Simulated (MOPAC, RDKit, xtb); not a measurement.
Noncovalent pair: FH2Sb (SMILES [F][SbH2]) (first 4 atoms) with FH2Sb (SMILES [F][SbH2]); geometry from B3LYP-D3(BJ)/def2-TZVP.
(charge 0, multiplicity 1):
```xyz
8

F      1.00387    -0.02922     0.91281
Sb    -0.70697    -0.00928    -0.04773
H     -1.14835    -1.59500     0.44087
H      0.03981    -0.65678    -1.46812
F     -1.00280     0.12671     2.83313
Sb     0.67352    -0.23789     3.78548
H      0.79355    -1.85517     3.22148
H     -0.19364    -0.78974     5.17759
```

Monomers are frozen at their geometry in the pair; levels with a basis set take the counterpoise correction. RDKit's UFF carries no charges.

The state reached by PM6, PM7 isn't checked; PM7 holds dispersion and hydrogen-bond terms.

The values were computed with MOPAC for PM6, PM7 (differences of heats of formation); RDKit for the force fields; xtb for the GFN methods. Values without a source in brackets are computed.

Question: One of these levels gives 54.1 meV for the interaction energy. Name it.
A. PM6
B. PM7
C. UFF
D. GFN-FF

Answer: B, PM7. The others give 233.1 (UFF), -111.6 (GFN-FF), -247.6 (PM6)
